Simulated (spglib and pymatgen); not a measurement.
## Sr₂CrO₄: a form to analyse

A powder of Sr$_{2}$CrO$_{4}$ is tetragonal.

Simulated powder pattern, Cu Kα, λ = 1.54184 Å (kinematic, ideal powder, no thermal factors, no anomalous dispersion; the 18 strongest lines at most, above 1 %, up to 2θ = 90°):

```tsv
2θ (°)	I/Imax (%)
14.02	5.6
24.63	5.8
28.26	7.6
31.85	100
33.60	68
42.96	18
43.09	8.0
44.46	27
48.25	38
55.61	18
56.53	5.7
58.98	35
66.56	17
70.62	11
79.56	7.3
80.52	10
86.35	8.0
87.39	6.9
```

Task: Assign Miller indices and find the cell.

Result: Centring I, a = b = 3.772 Å, c = 12.632 Å, α = β = γ = 90.00°. Lines: 14.02° (002), 24.63° (101), 28.26° (004), 31.85° (103), 33.60° (110), 42.96° (006), 43.09° (105), 44.46° (114), 48.25° (200), 55.61° (116), 56.53° (107), 58.98° (213), 66.56° (206), 70.62° (220), 79.56° (303), 80.52° (310), 86.35° (226), 87.39° (314). The structure behind the pattern has space group I4/mmm (No. 139); the lines alone need not fix it.

Coordinates from mp-18854 of the Materials Project (computed, not measured). By spglib and pymatgen, symprec 0.01 Å.
